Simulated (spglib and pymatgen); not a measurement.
NaSr4(SbO4)3: a form to analyse

```cif
data_Na2O24Sb6Sr8
_chemical_formula_sum 'Na2 Sr8 Sb6 O24'
_space_group_name_H-M_alt 'P 1'
_space_group_IT_number 1
_cell_length_a 8.23107
_cell_length_b 8.20589
_cell_length_c 11.57724
_cell_angle_alpha 90.000
_cell_angle_beta 134.674
_cell_angle_gamma 90.000
loop_
_space_group_symop_operation_xyz
  'x, y, z'
loop_
_atom_site_label
_atom_site_type_symbol
_atom_site_fract_x
_atom_site_fract_y
_atom_site_fract_z
_atom_site_occupancy
Na1 Na 0.00000 0.50000 0.50000 1
Na2 Na 0.00000 0.00000 0.00000 1
Sr1 Sr 0.03170 0.74510 0.76340 1
Sr2 Sr 0.96830 0.25490 0.23660 1
Sr3 Sr 0.96830 0.24510 0.73660 1
Sr4 Sr 0.03170 0.75490 0.26340 1
Sr5 Sr 0.45690 0.25420 0.72290 1
Sr6 Sr 0.54310 0.74580 0.27710 1
Sr7 Sr 0.54310 0.75420 0.77710 1
Sr8 Sr 0.45690 0.24580 0.22290 1
Sb1 Sb 0.50000 0.00000 0.50000 1
Sb2 Sb 0.50000 0.50000 0.00000 1
Sb3 Sb 0.00000 0.00000 0.50000 1
Sb4 Sb 0.00000 0.50000 0.00000 1
Sb5 Sb 0.50000 0.00000 0.00000 1
Sb6 Sb 0.50000 0.50000 0.50000 1
O1 O 0.21090 0.46150 0.96060 1
O2 O 0.78910 0.53850 0.03940 1
O3 O 0.78910 0.96150 0.53940 1
O4 O 0.21090 0.03850 0.46060 1
O5 O 0.51920 0.25020 0.47060 1
O6 O 0.48080 0.74980 0.52940 1
O7 O 0.48080 0.75020 0.02940 1
O8 O 0.51920 0.24980 0.97060 1
O9 O 0.71310 0.45870 0.75050 1
O10 O 0.28690 0.54130 0.24950 1
O11 O 0.28690 0.95870 0.74950 1
O12 O 0.71310 0.04130 0.25050 1
O13 O 0.01870 0.22790 0.54360 1
O14 O 0.98130 0.77210 0.45640 1
O15 O 0.98130 0.72790 0.95640 1
O16 O 0.01870 0.27210 0.04360 1
O17 O 0.76180 0.96090 0.03500 1
O18 O 0.23820 0.03910 0.96500 1
O19 O 0.23820 0.46090 0.46500 1
O20 O 0.76180 0.53910 0.53500 1
O21 O 0.30730 0.96380 0.27230 1
O22 O 0.69270 0.03620 0.72770 1
O23 O 0.69270 0.46380 0.22770 1
O24 O 0.30730 0.53620 0.77230 1
```

**Question.** Determine the space group and list the independent atoms.

**Answer.** Monoclinic, point group 2/m, Pearson symbol mP40; the primitive cell holds 40 atoms. Sites, in one of the equivalent choices of origin:

Space group P2₁/c (No. 14); a = 8.231 Å, b = 8.206 Å, c = 11.577 Å, α = γ = 90.00°, β = 134.67°

```
atom  site  symmetry       x       y       z
----  ----  --------  ------  ------  ------
Na      2a        -1  0.0000  0.0000  0.0000
Sr      4e         1  0.0317  0.7549  0.2634
Sr      4e         1  0.4569  0.2458  0.2229
Sb      2d        -1  0.5000  0.0000  0.5000
Sb      2c        -1  0.0000  0.0000  0.5000
Sb      2b        -1  0.5000  0.5000  0.5000
O       4e         1  0.2109  0.0385  0.4606
O       4e         1  0.5192  0.2502  0.4706
O       4e         1  0.7131  0.0413  0.2505
O       4e         1  0.0187  0.2721  0.0436
O       4e         1  0.2382  0.4609  0.4650
O       4e         1  0.6927  0.4638  0.2277
```

Structure: Materials Project mp-17433, relaxed with DFT. (spglib and pymatgen; tolerance 0.01 Å.)
